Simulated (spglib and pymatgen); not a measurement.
Tl3FeCl5 in I4/mcm

```cif
data_Cl20Fe4Tl12
_chemical_formula_sum 'Tl12 Fe4 Cl20'
_space_group_name_H-M_alt 'I4/mcm'
_space_group_IT_number 140
_space_group_name_Hall '-I 4 2c'
_cell_length_a 8.40335
_cell_length_b 8.40335
_cell_length_c 14.47417
_cell_angle_alpha 90.000
_cell_angle_beta 90.000
_cell_angle_gamma 90.000
loop_
_atom_site_label
_atom_site_type_symbol
_atom_site_symmetry_multiplicity
_atom_site_Wyckoff_symbol
_atom_site_fract_x
_atom_site_fract_y
_atom_site_fract_z
_atom_site_occupancy
Tl1 Tl 4 a 0.00000 0.00000 0.25000 1
Tl2 Tl 8 h 0.15895 0.34105 0.00000 1
Fe1 Fe 4 b 0.00000 0.50000 0.25000 1
Cl1 Cl 4 c 0.00000 0.00000 0.00000 1
Cl2 Cl 16 l 0.34570 0.15430 0.15566 1
```

What layers does a cut along (110) meet, and what is the surface unit cell?

Surface mesh 9.364 Å × 9.364 Å, angle 101.2°, area 86.01 Å². The stacking repeats (up to a lateral shift) every 5.942 Å. Layers (atoms within 0.1 Å grouped), per mesh:

```
layer  height (Å)        atoms  formal charge  gap to next (Å)
-----  ----------  -----------  -------------  ---------------
1            0.02       Cl2 Tl             -1             1.12
2            1.14      Cl2 Tl2              0             1.12
3            2.26       Tl Cl2             -1             1.85
4            4.11  Tl2 Cl4 Fe2             +2             1.85
```

With formal charges Tl +1, Fe +2, Cl -1: the layers are charged, but a repeat unit that starts at layer 2 has no dipole, Tasker type II (non-polar for that cut).

Coordinates from mp-27334 of the Materials Project (computed, not measured). Worked out with spglib and pymatgen to 0.01 Å.
